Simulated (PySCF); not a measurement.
C₃H₁₁ClSi₂, SMILES [Si@]([SiH3])(CC)(Cl)C.

The structure is a stationary point at r2SCAN-D4/def2-SVP. The structure was generated by enumeration; whether it is a known compound was not checked. One conformer was computed; it need not be the lowest.

These are TDA-PBE/def2-SVPD in PySCF values and carry that method's errors.

Vertical excitations. The molecule is in vacuum.

```
state  energy (eV)  λ (nm)      f                          main pairs
-----  -----------  ------  -----  ----------------------------------
S1            6.02     206  0.021                      HOMO→LUMO 92 %
S2            6.22     199  0.013  HOMO→LUMO+1 68 %, HOMO→LUMO+2 29 %
S3            6.31     197  0.004                    HOMO−1→LUMO 95 %
S4            6.45     192  0.025  HOMO→LUMO+2 68 %, HOMO→LUMO+1 25 %
S5            6.65     186  0.026                  HOMO−1→LUMO+1 92 %
S6            6.80     182  0.025                  HOMO−1→LUMO+2 95 %
T1            5.38     230      0                      HOMO→LUMO 98 %
T2            5.77     215      0                    HOMO→LUMO+1 90 %
```
Triplets are in the Tamm–Dancoff approximation.
